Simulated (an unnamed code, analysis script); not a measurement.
# NaFeAs: which texture of moments is lowest

Do the moments of NaFeAs prefer to cant? Several patterns are started on spinors.

Main program and level: unnamed code; PBE, PAW set soft_1.

## 1. The starting structure

The structure is tetragonal, space group P4/nmm (No. 129). Conventional cell: a = 3.877 Å, b = 3.877 Å, c = 7.322 Å, α = 90.00°, β = 90.00°, γ = 90.00°. Nearest to Na lie 5 As at 2.94 to 3.14 Å and 4 Fe at 3.26 Å. Nearest to Fe lie 4 As at 2.49 Å and 4 Fe at 2.74 Å and 4 Na at 3.26 Å. As has 4 Fe at 2.49 Å and 5 Na at 2.94 to 3.14 Å nearest. Farther neighbours are not listed.

Structure file:

```cif
data_structure
_symmetry_space_group_name_H-M 'P4/nmm:1'
_symmetry_Int_Tables_number 129
_cell_length_a 3.8768
_cell_length_b 3.8768
_cell_length_c 7.3222
_cell_angle_alpha 90.000
_cell_angle_beta 90.000
_cell_angle_gamma 90.000
_cell_volume 110.05
loop_
_atom_site_label
_atom_site_type_symbol
_atom_site_symmetry_multiplicity
_atom_site_Wyckoff_symbol
_atom_site_fract_x
_atom_site_fract_y
_atom_site_fract_z
_atom_site_occupancy
Na1 Na 2 c 0.00000 0.50000 0.35718 1
Fe1 Fe 2 a 0.00000 0.00000 0.00000 1
As1 As 2 c 0.50000 0.00000 0.21372 1
```

The cell comes from the Materials Project, a database of computed structures, and the real compound, where it exists, may take another one.

The cell of this run holds 12 atoms, 4 of them with a starting moment; values «a cell» refer to the cell of the run in question.

## 2. Two spin channels first

A collinear run comes first: it shows whether moments survive, and how large they are.

The input, input.yaml:

```yaml
crystal:
  lattice:
    - [-3.87676772, -3.87676772, 0.0]
    - [3.87676772, -3.87676772, 0.0]
    - [0.0, 0.0, 7.32216623]
  atoms:
    - { symbol: Na, position: [0.25, 0.25, 0.3571843] }
    - { symbol: Na, position: [0.75, 0.75, 0.3571843] }
    - { symbol: Na, position: [0.25, 0.75, 0.6428157] }
    - { symbol: Na, position: [0.75, 0.25, 0.6428157] }
    - { symbol: Fe, position: [0.5, 0.5, 0.0], spin: 2.8 }
    - { symbol: Fe, position: [0.0, 0.0, 0.0], spin: 2.8 }
    - { symbol: Fe, position: [0.0, 0.5, 0.0], spin: 2.8 }
    - { symbol: Fe, position: [0.5, 0.0, 0.0], spin: 2.8 }
    - { symbol: As, position: [0.25, 0.75, 0.21371917] }
    - { symbol: As, position: [0.75, 0.25, 0.21371917] }
    - { symbol: As, position: [0.25, 0.25, 0.78628083] }
    - { symbol: As, position: [0.75, 0.75, 0.78628083] }
magnetization:
  spin_polarized: true
kpoints:
  mp_grid: { grid: [4, 4, 4] }
hamiltonian:
  xc: pbe
  pseudopotentials: { kind: paw, paw: { folder: soft_1 } }
scf:
  occupations: { method: fermi_dirac, width: 0.05 }
  max_iter: 120
  convergence: { dr2_threshold: 1.0e-08 }
  lower_state_search: "off"
output:
  write_density: true
  write_potential: true
  elf: true
  volumetric_format: npy
```

On the command line:

```bash
$ dft run input.yaml --threads 2 --pin off --max-ram 5632MiB --backend cpu --events-out ev --progress --plain --runs-dir out
```

Numbers of over 12 decimals in the logs are rounded to 6 here.

The log of the run:

```text
Engine: dft, aarch64-unknown-linux-gnu
Pseudopotentials: kind: paw
Pseudopotential: Na, paw, valence charge 9, recommended cutoff 420 eV (normal), soft_1/Na.paw
Pseudopotential: Fe, paw, valence charge 16, recommended cutoff 420 eV (normal), soft_1/Fe.paw
Pseudopotential: As, paw, valence charge 15, recommended cutoff 420 eV (normal), soft_1/As.paw
Functional definition: PBE
  parameter kappa = 0.804
  parameter beta = 0.066725
  exchange = pbe_x(kappa = kappa, mu = beta*pi^2/3)
  correlation = pbe_c(beta = beta)
Crystal: 12 atoms, lattice volume = 220.094 Å³
Basis set: ecut = 420 eV, 4261 PW (Γ)
Bands: 103, of which v1, the nominal top of the filled ones, is band 80 counted from 1 (79 counted from 0)
Symmetry: 32 space group operations
Space group: P4/nmm (ITA 129), of the structure as read, at distance tolerance 6.0e-5 Å
Magnetic group: BNS 129.411 (UNI 1071), of the structure as read, at distance tolerance 6.0e-5 Å
k-points: 18 of 64
Non-local potential: Na, projectors of the file, l = 0: 3, l = 1: 2, l = 2: 1
Non-local potential: Fe, projectors of the file, l = 0: 3, l = 1: 2, l = 2: 3, l = 3: 1
Non-local potential: As, projectors of the file, l = 0: 2, l = 1: 2, l = 2: 3, l = 3: 1
PAW form: soft (Blöchl's): semilocal exchange-correlation on the pseudo side does not see the compensation charge
PAW one-centre angular grid: Na, 110 points (default); XC on 64 Gauss nodes
PAW one-centre angular grid: Fe, 590 points (default); XC on 64 Gauss nodes
PAW one-centre angular grid: As, 590 points (default); XC on 64 Gauss nodes
Initial density: superposition of atomic densities (chi_scale 0.1, normalization cell, long waves kept (reshape's long-wave potential 0.17 eV rms))
Starting moments: Σ|m| = 11.2 μB on 4 of 12 sites
Initial wavefunctions: pseudopotential atomic-orbital guess
Functional: x = pbe(κ = 0.804, μ = 0.219515), c = pbe(β = 0.066725)
SCF iter   1: F=—  HF=-43300.186461 eV  |F-HF|=—  |Δ(HF+E_count)|=         —  Δρ=1.17e-1 (↑3.23e-2 ↓1.17e-1)  dr2=6.04e1  dr2_m=5.77e0  M=5.843 μB ∫|m|=7.110 μB  β_m=0.30  ethr=3.10e-3  ⟨swp⟩=5.8  Hψ=12461  notcnv=0  defer=14
preconditioner: auto → Kerker (q_TF=auto, 2.587 Å⁻¹)  [metal: Δε(μ)=0.008 eV  Ē_g=7.796 eV  σ=0.050 eV  W_gap=0.04  n_scr=66 (ndim 8)  ℏωp=18.7 eV  f_vac=0.010  D(μ)=15.06/eV (n_scr^D=148)]
spin=Collinear: Kerker preconditioning applied to the charge; magnetization (m = ρ↑ − ρ↓) channel mixes plain (no charge-response kernel on spin).
SCF iter   2: F=—  HF=-43297.057044 eV  |F-HF|=—  |Δ(HF+E_count)|=    3.13e0  Δρ=4.74e-2 (↑4.74e-2 ↓3.69e-2)  dr2=1.05e1  dr2_m=2.64e-1  M=9.127 μB ∫|m|=9.781 μB  β_m=1.00  ethr=3.10e-3  ⟨swp⟩=3.1  Hψ=7812  notcnv=0  defer=415
SCF iter   3: F=—  HF=-43295.788759 eV  |F-HF|=—  |Δ(HF+E_count)|=    1.27e0  Δρ=1.56e-2 (↑1.47e-2 ↓1.56e-2)  dr2=2.05e0  dr2_m=6.85e-3  M=8.779 μB ∫|m|=9.755 μB  β_m=0.30  ethr=3.10e-3  ⟨swp⟩=2.7  Hψ=6613  notcnv=0  defer=389
SCF iter   4: F=—  HF=-43295.249788 eV  |F-HF|=—  |Δ(HF+E_count)|=   5.39e-1  Δρ=1.14e-2 (↑1.14e-2 ↓6.08e-3)  dr2=6.34e-1  dr2_m=2.24e-2  M=8.923 μB ∫|m|=9.857 μB  β_m=1.00  ethr=1.28e-3  ⟨swp⟩=3.0  Hψ=7270  notcnv=0  defer=389
SCF iter   5: F=—  HF=-43295.160287 eV  |F-HF|=—  |Δ(HF+E_count)|=   8.95e-2  Δρ=6.90e-3 (↑3.01e-3 ↓6.90e-3)  dr2=1.65e-1  dr2_m=1.61e-2  M=9.099 μB ∫|m|=10.065 μB  β_m=1.00  ethr=3.96e-4  ⟨swp⟩=2.7  Hψ=4815  notcnv=0  defer=389
SCF iter   6: F=—  HF=-43295.154753 eV  |F-HF|=—  |Δ(HF+E_count)|=   5.53e-3  Δρ=1.24e-3 (↑1.03e-3 ↓1.24e-3)  dr2=1.14e-2  dr2_m=3.77e-4  M=9.059 μB ∫|m|=10.053 μB  β_m=0.30  ethr=1.03e-4  ⟨swp⟩=2.1  Hψ=7028  notcnv=0  defer=406
SCF iter   7: F=—  HF=-43295.168464 eV  |F-HF|=—  |Δ(HF+E_count)|=   1.37e-2  Δρ=1.53e-3 (↑8.62e-4 ↓1.53e-3)  dr2=1.48e-2  dr2_m=5.45e-4  M=9.035 μB ∫|m|=10.034 μB  β_m=0.30  ethr=7.12e-6  ⟨swp⟩=2.0  Hψ=5512  notcnv=0  defer=406
Mixer restart at iter 7: flushing history
spin-set hold released at iteration 7 (site moments contracting): the magnetisation degrees of freedom join the quasi-Newton model from the next iteration; the mixer history was flushed
SCF iter   8: F=—  HF=-43295.176202 eV  |F-HF|=—  |Δ(HF+E_count)|=   7.74e-3  Δρ=7.89e-4 (↑5.60e-4 ↓7.89e-4)  dr2=6.02e-3  dr2_m=2.92e-4  M=9.037 μB ∫|m|=10.040 μB  β_m=0.55  ethr=7.12e-6  ⟨swp⟩=2.0  Hψ=3917  notcnv=0  defer=406
SCF iter   9: F=—  HF=-43295.186987 eV  |F-HF|=—  |Δ(HF+E_count)|=   1.08e-2  Δρ=1.94e-3 (↑1.21e-3 ↓1.94e-3)  dr2=2.73e-2  dr2_m=4.00e-4  M=9.001 μB ∫|m|=10.012 μB  β_m=0.44  ethr=3.76e-6  ⟨swp⟩=2.0  Hψ=6393  notcnv=0  defer=406
SCF iter  10: F=—  HF=-43295.185573 eV  |F-HF|=—  |Δ(HF+E_count)|=   1.41e-3  Δρ=4.08e-4 (↑2.58e-4 ↓4.08e-4)  dr2=2.33e-3  dr2_m=1.07e-4  M=9.010 μB ∫|m|=10.024 μB  β_m=0.72  ethr=3.76e-6  ⟨swp⟩=2.0  Hψ=5179  notcnv=0  defer=406
SCF iter  11: F=—  HF=-43295.185792 eV  |F-HF|=—  |Δ(HF+E_count)|=   2.18e-4  Δρ=2.01e-4 (↑1.04e-4 ↓2.01e-4)  dr2=7.73e-4  dr2_m=2.03e-5  M=8.996 μB ∫|m|=10.014 μB  β_m=0.77  ethr=1.45e-6  ⟨swp⟩=1.9  Hψ=3751  notcnv=0  defer=406
SCF iter  12: F=—  HF=-43295.185749 eV  |F-HF|=—  |Δ(HF+E_count)|=   4.22e-5  Δρ=5.97e-5 (↑5.84e-5 ↓5.97e-5)  dr2=9.17e-5  dr2_m=1.71e-6  M=8.989 μB ∫|m|=10.007 μB  β_m=0.76  ethr=4.83e-7  ⟨swp⟩=2.1  Hψ=5375  notcnv=0  defer=406
SCF iter  13: F=—  HF=-43295.185738 eV  |F-HF|=—  |Δ(HF+E_count)|=   1.17e-5  Δρ=7.77e-5 (↑7.77e-5 ↓5.52e-5)  dr2=7.48e-5  dr2_m=1.06e-6  M=8.988 μB ∫|m|=10.007 μB  β_m=0.83  ethr=5.73e-8  ⟨swp⟩=2.0  Hψ=5459  notcnv=0  defer=406
SCF iter  14: F=—  HF=-43295.185736 eV  |F-HF|=—  |Δ(HF+E_count)|=   1.97e-6  Δρ=7.02e-5 (↑7.02e-5 ↓3.33e-5)  dr2=3.39e-5  dr2_m=8.50e-7  M=8.990 μB ∫|m|=10.008 μB  β_m=0.87  ethr=4.68e-8  ⟨swp⟩=1.4  Hψ=3377  notcnv=0  defer=406
SCF iter  15: F=—  HF=-43295.185742 eV  |F-HF|=—  |Δ(HF+E_count)|=   6.02e-6  Δρ=4.74e-5 (↑1.22e-5 ↓4.74e-5)  dr2=7.82e-6  dr2_m=7.55e-7  M=8.993 μB ∫|m|=10.012 μB  β_m=0.93  ethr=2.12e-8  ⟨swp⟩=2.0  Hψ=3928  notcnv=0  defer=406
SCF iter  16: F=—  HF=-43295.185543 eV  |F-HF|=—  |Δ(HF+E_count)|=   1.99e-4  Δρ=9.34e-6 (↑6.54e-6 ↓9.34e-6)  dr2=3.89e-7  dr2_m=8.94e-9  M=8.994 μB ∫|m|=10.013 μB  β_m=0.80  ethr=4.89e-9  ⟨swp⟩=1.6  Hψ=3643  notcnv=0  defer=406
SCF iter  17: F=—  HF=-43295.185543 eV  |F-HF|=—  |Δ(HF+E_count)|=   1.14e-7  Δρ=4.59e-6 (↑4.59e-6 ↓2.14e-6)  dr2=4.99e-8  dr2_m=1.35e-8  M=8.994 μB ∫|m|=10.013 μB  β_m=0.76  ethr=2.43e-10  ⟨swp⟩=2.0  Hψ=6052  notcnv=0  defer=406
SCF iter  18: F=-43295.185543 eV  HF=-43295.185543 eV  |F-HF|=1.05e-9  |Δ(HF+E_count)|=   1.69e-9  Δρ=1.42e-6 (↑1.42e-6 ↓1.03e-6)  dr2=5.33e-9  dr2_m=1.94e-9  M=8.994 μB ∫|m|=10.013 μB  ethr=6.25e-12  ⟨swp⟩=8.2  Hψ=14706  notcnv=0
SCF 1 converged in 18 iterations: F = -43295.185543 eV  dr2 = 5.33e-9
  greatest PAW one-centre occupation: 1.001 electrons in one spin orbital (limit 2), on the Fe atom at site 7 (counted from 0), in its partial waves of l = 1
SCF converged after 18 iterations
Magnetization: 8.9943 μB (84.4972 up, 75.5028 down)
Absolute magnetization: 10.0142 μB (∫|ρ↑−ρ↓|, with the PAW one-centre terms)
Spin contamination: 0.3613 ħ² per cell (⟨S²⟩ above its minimum at these occupations)
Per-site moments (μB) at R_I (Å): [(0.00806324, 1.210964), (0.00806324, 1.210964), (0.00806324, 1.210964), (0.00806324, 1.210964), (2.258618, 1.027630), (2.258618, 1.027630), (2.258618, 1.027630), (2.258618, 1.027630), (-0.064387, 1.027630), (-0.064387, 1.027630), (-0.064387, 1.027630), (-0.064387, 1.027630)]
Free energy (F): -43295.185543 eV
Harris-Foulkes:  -43295.185543 eV  (|F-HF|=1.05e-9)
Internal energy: -43295.133764 eV  (E = F + TS)
E sigma→0 (E₀):  -43295.159653 eV
Entropy (-TS):   -0.051779 eV (-4.315 meV/atom)
Fermi energy:    9.167650 eV
--- Per-component energies (eV) ---
  E_band       = -3107.466348
  E_kinetic    = 2159.949592
  E_local      = -28722.480750  (includes V_loc(G=0)·N_el)
  E_nonlocal   = 710.167900
  E_hartree    = 12974.274341
  E_xc         = -869.571034
  E_vxc        = -1050.383089  (∫ρ·V_xc dr)
  E_paw        = -14760.328467  (= ΣΔE_a)
  E_vpaw       = -2153.255627  (= ΣTr[D̂ρ^β])
  E_aug_tail   = -0.003910  (compensation charges beyond the density's cutoff)
  E_ewald      = -14787.141435
  E_smearing   = -0.051779  (= −TS)
  E_closure    = -0.000000  (closes the sum)
  Σ components = -43295.185543   (vs F -43295.185543, Δ=0.00e0)
--- Band table (eV; the first three rows and the last of 36) ---
  k-point 0 ↑: bands = [... 76 lower, 7.3980, 7.5148, 7.5148, 7.5795, 8.4612, 8.4612, 8.6120, 8.8786, ... 19 higher]
  k-point 1 ↑: bands = [... 76 lower, 7.4020, 7.5148, 7.5148, 7.5795, 8.4546, 8.4845, 8.4845, 8.6120, ... 19 higher]
  k-point 2 ↑: bands = [... 76 lower, 7.5148, 7.5148, 7.5795, 7.6365, 7.6392, 8.5092, 8.5092, 8.6120, ... 19 higher]
  k-point 17 ↓: bands = [... 76 lower, 9.3477, 9.3477, 9.3477, 9.3477, 10.6404, 10.6404, 10.6404, 10.6404, ... 19 higher]
```

The job ended after 43 s (2 threads of Arm Neoverse V1, shared host; peak memory 0.89 GiB).

Reading the cycles: dr2 is the Hartree energy of the density residual (eV), the measure of convergence; HF is the Harris–Foulkes estimate of the energy, which meets the free energy F at convergence.

Spin moment in the atom's sphere by atom:

| atom | spin moment in the atom's sphere (μB) |
| --- | --- |
| Na1 | 0.01 |
| Na2 | 0.01 |
| Na3 | 0.01 |
| Na4 | 0.01 |
| Fe5 | 2.26 |
| Fe6 | 2.26 |
| Fe7 | 2.26 |
| Fe8 | 2.26 |
| As9 | -0.06 |
| As10 | -0.06 |
| As11 | -0.06 |
| As12 | -0.06 |

Tables count atoms from 1; parts of the log count from 0.

The run ends ferromagnetic, with a net moment of 8.99 μB a cell. Only this order was typed.

Spin density in the ac plane at fractional y = 0.250, with atoms of Na and As within 0.2 Å of it.

Ten even steps from '0' (-1.98 × 1e-2 e/Å³) to '9' (0.53 × 1e-2 e/Å³), each cell a mean:
```
554224556643466
421221246643466
300330035544455
302772035655565
424994246666666
655665567777777
876666788887888
888777888889888
988888899888889
998888999888889
998888899888889
888888888887888
888998888776778
777777777656567
677777764468644
566666652169612
455445541036301
565335652012102
565335654422234
675335766643466
```
Columns run along a (5.5 Å), rows up along c (7.3 Å). Atoms in or near the plane, at fractional coordinates: Na at (0.25, 0.36), Na at (0.75, 0.64), As at (0.75, 0.21), As at (0.25, 0.79).

Valence density in the ac plane at fractional y = 0.250, with atoms of Na and As within 0.2 Å of it. It is the smooth field of the valence electrons, not physical close to the nuclei.

Ten steps, logarithmic in the rise over the least value, from '0' (0 e/Å³) to '9' (35 e/Å³), each cell a mean:
```
111111110000000
111111110000000
113553110000000
115995210000000
015995100001000
013553100145410
001221000278720
000110000268620
000000000034300
000000000000000
000220000000000
003663000000000
005885000011100
003774000123210
001221001268621
000000001389831
000000001267621
000000001123211
000000001111111
100000011000001
```
Columns run along a (5.5 Å), rows up along c (7.3 Å). Atoms in or near the plane, at fractional coordinates: Na at (0.25, 0.36), Na at (0.75, 0.64), As at (0.75, 0.21), As at (0.25, 0.79).

ELF in the ac plane at fractional y = 0.250, with atoms of Na and As within 0.2 Å of it. It is the smooth field of the valence electrons, not physical close to the nuclei.

Ten even steps from '_' (0.02) to '@' (0.83), each cell a mean:
```
====++++++++====----::--::----
++************++----::::::----
**##**====**##**==::......::==
####==....==####==..______..==
####==....==####::__..::..__::
**%%##++++##%%**__..++**++..__
==%%@@@@@@@@%%==__==++--++==__
::##@@@@@@@@##::__==**==**==__
..==++****++==..__..++**++..__
______________________..______
____..----..____::::::::::--::
____++****++____==##%%@@@@##==
__..**====**..__**@@@@@@@@@@**
::__++****++__::##%%%%##%%%%##
==__..====..__==####==::==####
++..________..++##**::__..**##
++--..____..--++####--..--####
==--::::::::--==**##**++**##**
==--::::::::--====++******++==
--------------------======----
```
Columns run along a (5.5 Å), rows up along c (7.3 Å). Atoms in or near the plane, at fractional coordinates: Na at (0.25, 0.36), Na at (0.75, 0.64), As at (0.75, 0.21), As at (0.25, 0.79).

## 3. Denser mesh

Levels at the Fermi energy are partly filled, so moments and energy differences can hang on the k-mesh, and the state is solved again on a denser one.

input.yaml, the sections that differ from step 2:

```yaml
crystal:
  lattice:
    - [-3.87676772, -3.87676772, 0.0]
    - [3.87676772, -3.87676772, 0.0]
    - [0.0, 0.0, 7.32216623]
  atoms:
    - { symbol: Na, position: [0.25, 0.25, 0.3571843] }
    - { symbol: Na, position: [0.75, 0.75, 0.3571843] }
    - { symbol: Na, position: [0.25, 0.75, 0.6428157] }
    - { symbol: Na, position: [0.75, 0.25, 0.6428157] }
    - { symbol: Fe, position: [0.5, 0.5, 0.0], spin: 2.26 }
    - { symbol: Fe, position: [0.0, 0.0, 0.0], spin: 2.26 }
    - { symbol: Fe, position: [0.0, 0.5, 0.0], spin: 2.26 }
    - { symbol: Fe, position: [0.5, 0.0, 0.0], spin: 2.26 }
    - { symbol: As, position: [0.25, 0.75, 0.21371917] }
    - { symbol: As, position: [0.75, 0.25, 0.21371917] }
    - { symbol: As, position: [0.25, 0.25, 0.78628083] }
    - { symbol: As, position: [0.75, 0.75, 0.78628083] }
kpoints:
  mp_grid: { grid: [7, 7, 6] }
basis:
  ecutwfc: 420.0
checkpoint:
  read: start
  write: ck
  compress: false
  write_wavefunctions: false
  write_every: 100000
# magnetization, hamiltonian, scf: as in step 2
# output: removed
```

On the command line:

```bash
$ dft run input.yaml --threads 4 --pin off --max-ram 11264MiB --backend cpu --events-out ev --progress --plain --runs-dir out
```

The log of the run:

```text
[...]
Free energy (F): -43295.145915 eV
[...]
Internal energy: -43295.073888 eV  (E = F + TS)
E sigma→0 (E₀):  -43295.109901 eV
Entropy (-TS):   -0.072026 eV (-6.002 meV/atom)
Fermi energy:    9.166908 eV
[...]
[key lines of the parts left out:]
SCF converged after 13 iterations
Magnetization: 9.1409 μB (84.5704 up, 75.4296 down)
```

Elapsed: 36 s, on 4 threads; peak memory 1.5 GiB; 2.2 min of CPU time.

Spin moment in the atom's sphere by atom:

| atom | spin moment in the atom's sphere (μB) |
| --- | --- |
| Na1 | 0.01 |
| Na2 | 0.01 |
| Na3 | 0.01 |
| Na4 | 0.01 |
| Fe5 | 2.28 |
| Fe6 | 2.28 |
| Fe7 | 2.28 |
| Fe8 | 2.28 |
| As9 | -0.06 |
| As10 | -0.06 |
| As11 | -0.06 |
| As12 | -0.06 |

The run ends ferromagnetic, with a net moment of 9.14 μB a cell, against 8.99 μB on the first mesh.

Signs and angles in the names of the patterns follow the order of the magnetic atoms in the input, which need not be their order in space.

In the spinor runs that follow the search for lower states is off.

(Part 1 of 3 ends here.)

[Logs and program files are shortened in this print: banners, set-up blocks, solver, clock and traceback lines can be left out without a mark of their own.]

[Logs are printed without paths, hosts, clocks, repeated set-up lines and the standing remarks that a program may print on its own settings, such as how far it seeks lower states.]

[Hosts, paths, dates, database ids (printed as entryN), source tags and the programs' standing remarks are cut or masked in the printed files.]
